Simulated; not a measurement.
Unnamed-code run on GaSn₃ (Fm-3m, 4 atoms in the cell): self-consistent single point

Method of the run: LDA (PW92), PAW files made with PBE (plane waves; the unnamed code).

The input file:

Input for a build of the unnamed code from before 0.2:
```yaml
# GaSn3
crystal:
  lattice:
    - [0.000000, 3.705955, 3.705955]
    - [3.705955, 0.000000, 3.705955]
    - [3.705955, 3.705955, 0.000000]
  atoms:
    - { symbol: Ga, position: [0.000000, 0.000000, 0.000000] }
    - { symbol: Sn, position: [0.250000, 0.250000, 0.250000] }
    - { symbol: Sn, position: [0.750000, 0.750000, 0.750000] }
    - { symbol: Sn, position: [0.500000, 0.500000, 0.500000] }
basis:
  ecutwfc: 420.0
kpoints:
  mp_grid: { grid: [9, 9, 9] }
hamiltonian:
  xc: lda
  pseudopotentials: { paw: { folder: ./paw }, kind: paw }
scf:
  occupations: { method: fermi_dirac, width: 0.136 }
output:
  forces: true
  eigenvalues: true
  stress: true
```

Output, abridged:

```
WARN dft: RAYON_NUM_THREADS=1 ignored (pool sized by the plan → 1); use --threads N
scf.n_bands auto-derived: 34 (N_el = 55.0; filled up to band 28; 33 by the electrons, moments and atoms)
Pseudopotentials: kind: paw
Pseudopotential: Ga, paw, valence charge 13
Pseudopotential: Sn, paw, valence charge 14
Crystal: 4 atoms, lattice volume = 101.796 Å³
Basis set: ecut = 420 eV, 1989 PW (Γ)
Bands: 34, of which v1, the nominal top of the filled ones, is band 28 counted from 1 (27 counted from 0)
Symmetry: 48 space group operations
Space group: Fm-3m (ITA 225), of the structure as read, at distance tolerance 4.7e-5 Å
k-points: 35 of 729
PAW frozen core: Ga, regenerated for the run's functional, and the local potential with it
PAW frozen core: Sn, regenerated for the run's functional, and the local potential with it
Initial density: superposition of atomic densities (chi_scale 0.1, normalization cell, long waves kept (reshape's long-wave potential 0.00 eV rms))
Initial wavefunctions: pseudopotential atomic-orbital guess
Eigensolver: davidson
Functional: x = slater, c = lda
SCF iter   1: F=—  HF=-21345.558870 eV  |F-HF|=—  |Δ(HF+E_count)|=         —  Δρ=1.37e-2  dr2=2.89e-1  ethr=3.10e-3  ⟨swp⟩=6.9  Hψ=5247  notcnv=0
all-band conjugate gradients solve this SCF's bands
preconditioner: auto → Kerker (q_TF=auto, 2.462 Å⁻¹)
SCF iter   2: F=—  HF=-21345.465132 eV  |F-HF|=—  |Δ(HF+E_count)|=   9.37e-2  Δρ=7.28e-3  dr2=9.05e-2  ethr=5.26e-4  ⟨swp⟩=3.0  Hψ=2566  notcnv=0
SCF iter   3: F=—  HF=-21345.432499 eV  |F-HF|=—  |Δ(HF+E_count)|=   3.26e-2  Δρ=2.11e-3  dr2=7.93e-3  ethr=1.65e-4  ⟨swp⟩=3.0  Hψ=2218  notcnv=0
SCF iter   4: F=—  HF=-21345.429885 eV  |F-HF|=—  |Δ(HF+E_count)|=   2.61e-3  Δρ=9.26e-4  dr2=4.53e-4  ethr=1.44e-5  ⟨swp⟩=2.0  Hψ=1647  notcnv=0
SCF iter   5: F=—  HF=-21345.429491 eV  |F-HF|=—  |Δ(HF+E_count)|=   3.94e-4  Δρ=2.18e-4  dr2=2.85e-5  ethr=8.23e-7  ⟨swp⟩=2.0  Hψ=1606  notcnv=0
SCF iter   6: F=—  HF=-21345.429478 eV  |F-HF|=—  |Δ(HF+E_count)|=   1.32e-5  Δρ=3.55e-5  dr2=1.78e-6  ethr=5.18e-8  ⟨swp⟩=2.0  Hψ=1655  notcnv=0
SCF iter   7: F=—  HF=-21345.429478 eV  |F-HF|=—  |Δ(HF+E_count)|=   1.62e-7  Δρ=1.29e-5  dr2=2.21e-7  ethr=3.24e-9  ⟨swp⟩=2.0  Hψ=1624  notcnv=0
SCF iter   8: F=-21345.429478 eV  HF=-21345.429478 eV  |F-HF|=7.68e-10  |Δ(HF+E_count)|=   2.12e-8  Δρ=2.39e-6  dr2=3.44e-9  ethr=1.82e-10  ⟨swp⟩=6.5  Hψ=5147  notcnv=0
SCF 1 converged in 8 iterations: F = -21345.429478 eV  dr2 = 3.44e-9
SCF converged after 8 iterations
Free energy (F): -21345.429478 eV
Harris-Foulkes:  -21345.429478 eV  (|F-HF|=7.68e-10)
Internal energy: -21345.284160 eV  (E = F + TS)
E sigma→0 (E₀):  -21345.356819 eV
Entropy (-TS):   -0.145318 eV (-36.329 meV/atom)
Fermi energy:    10.140951 eV
--- Per-component energies (eV) ---
  E_band       = -297.987829
  E_kinetic    = 615.448982
  E_local      = -4293.712885  (includes V_loc(G=0)·N_el)
  E_nonlocal   = 350.322527
  E_hartree    = 2347.345687
  E_xc         = -439.266962
  E_vxc        = -300.800437  (∫ρ·V_xc dr)
  E_paw        = -14578.901927  (= ΣΔE_a)
  E_vpaw       = -1363.939684  (= ΣTr[D̂ρ^β])
  E_aug_tail   = 0.000643  (compensation charges beyond the density's cutoff)
  E_ewald      = -5349.523380
  E_core_change = 3.003154  (= ΣΔE_core)
  E_smearing   = -0.145318  (= −TS)
  E_closure    = -0.000000  (closes the sum)
  Σ components = -21345.429478   (vs F -21345.429478, Δ=0.00e0)
--- Forces (eV/Å), atoms counted from 1 ---
  atom   1  Ga    -0.00000000     0.00000000    -0.00000000
   [... zero for the other atoms too ...]
  max |Σ_I F_I| component: 2.31e-18 eV/Å
--- Stress (GPa, compression-positive) ---
       -2.969435       0.000000      -0.000000
        0.000000      -2.969435      -0.000000
        0.000000      -0.000000      -2.969435
  P = ⅓ Tr σ = -2.9694 GPa (-29.694 kbar)
  The stress holds the Pulay correction. Without it, at fixed plane waves, as pw.x and ABINIT print it: P = -2.9809 GPa
--- Band table (eV; the first three rows and the last of 35) ---
  k-point 0: bands = ["-11.2661", "-11.2661", "-11.2609", "-11.2609", "-11.2609", "-11.2038", "-11.2038", "-11.2038", "-11.1232", "-11.1232", "-11.1158", "-11.1158", "-11.0844", "-11.0844", "-11.0844", "-4.7188", "-4.7188", "-4.7188", "-4.7051", [...]
  k-point 1: bands = ["-11.2650", "-11.2650", "-11.2647", "-11.2616", "-11.2616", "-11.2007", "-11.2007", "-11.1950", "-11.1268", "-11.1268", "-11.1171", "-11.1171", "-11.0896", "-11.0826", "-11.0826", "-4.7192", "-4.7185", "-4.7185", "-4.7052", [...]
  k-point 2: bands = ["-11.2738", "-11.2738", "-11.2684", "-11.2493", "-11.2493", "-11.1940", "-11.1940", "-11.1793", "-11.1368", "-11.1368", "-11.1205", "-11.1205", "-11.1022", "-11.0784", "-11.0784", "-4.7201", "-4.7178", "-4.7178", "-4.7056", [...]
  k-point 34: bands = ["-11.2914", "-11.2780", "-11.2666", "-11.2255", "-11.2098", "-11.1962", "-11.1898", "-11.1713", "-11.1564", "-11.1475", "-11.1427", "-11.1332", "-11.0974", "-11.0866", "-11.0584", "-4.7204", "-4.7186", "-4.7143", "-4.7080", [...]
```

The run converged in 8 iterations.

The starting cell comes from a database of computed structures (which also holds hypothetical and non-ambient phases and stackings), without a prior relaxation at this level. The unnamed code's pressure includes its estimate of the finite-basis (Pulay) stress.
